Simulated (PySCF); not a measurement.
A structure optimised at PBE-D3(BJ)/def2-SVP, used in a PySCF frequency run:

```
Ge
H 1 1.5528
H 1 1.5528 2 107.55
H 1 1.5528 2 107.55 3 115.58
Zn 1 2.3722 2 111.33 3 -122.21
Cl 5 2.1288 2 153.78 1 180.00
```
Charge 0, spin multiplicity 1.

Q: Write its SMILES, formula and point group.

A: [Cl][Zn][GeH3], ClGeH3Zn, C3v

Q: What are its rotational constants (standard atomic weights)?

A: 79.874, 0.94409, 0.94409 GHz
